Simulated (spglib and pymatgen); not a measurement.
```cif
data_H8Nb4
_chemical_formula_sum 'Nb4 H8'
_space_group_name_H-M_alt 'Fm-3m'
_space_group_IT_number 225
_space_group_name_Hall '-F 4 2 3'
_cell_length_a 4.56912
_cell_length_b 4.56912
_cell_length_c 4.56912
_cell_angle_alpha 90.000
_cell_angle_beta 90.000
_cell_angle_gamma 90.000
loop_
_atom_site_label
_atom_site_type_symbol
_atom_site_symmetry_multiplicity
_atom_site_Wyckoff_symbol
_atom_site_fract_x
_atom_site_fract_y
_atom_site_fract_z
_atom_site_occupancy
Nb1 Nb 4 a 0.00000 0.00000 0.00000 1
H1 H 8 c 0.25000 0.25000 0.25000 1
```

Question: Compute the powder pattern for Co Kα radiation (λ = 1.79026 Å).

Answer: Simulated powder pattern, Co Kα, λ = 1.79026 Å (kinematic, ideal powder, no thermal factors, no anomalous dispersion; the 30 strongest lines at most, above 1 %, up to 2θ = 90°):

```tsv
2θ (°)	d (Å)	I/Imax (%)	hkl
39.67	2.638	100	(111)
46.14	2.285	46	(200)
67.30	1.615	33	(220)
81.05	1.378	39	(311)
85.48	1.319	11	(222)
```

The structure is the DFT-relaxed one (GGA, GGA+U or r2SCAN) of Materials Project entry mp-24154. (spglib and pymatgen; tolerance 0.01 Å.)
